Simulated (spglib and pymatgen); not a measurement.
Space group C2/c (No. 15); a = 16.484 Å, b = 6.502 Å, c = 11.241 Å, α = γ = 90.00°, β = 101.85°

| atom | site | symmetry | x | y | z |
|---|---|---|---|---|---|
| Cs | 4e | 2 | 0.0000 | 0.7459 | 0.2500 |
| Cs | 8f | 1 | 0.1909 | 0.2752 | 0.1522 |
| H | 4a | -1 | 0.0000 | 0.0000 | 0.0000 |
| Se | 8f | 1 | 0.1154 | 0.2137 | 0.4653 |
| O | 8f | 1 | 0.1553 | 0.0167 | 0.4014 |
| O | 8f | 1 | 0.0102 | 0.1620 | 0.4496 |
| O | 8f | 1 | 0.1540 | 0.2296 | 0.6142 |
| O | 8f | 1 | 0.1229 | 0.4353 | 0.3945 |

Primitive lattice vectors (Å):
```
 8.2421  -3.2509   0.0000
 8.2421   3.2509   0.0000
-2.3080   0.0000  11.0014
```

Problem. Compute the reciprocal basis b1, b2, b3 (a_i·b_j = 2π δ_ij).

Solution. rows in 1/Å:
```
 0.3812  -0.9664   0.0800
 0.3812   0.9664   0.0800
 0.0000   0.0000   0.5711
```

Zone volume 0.4207 Å⁻³.

Problem. How many irreducible k-points remain of a Γ-centred 4×4×2 mesh, with time reversal?

Solution. 14 of 32.

Coordinates from mp-1192732 of the Materials Project (computed, not measured). Analysis: spglib and pymatgen, 0.01 Å.
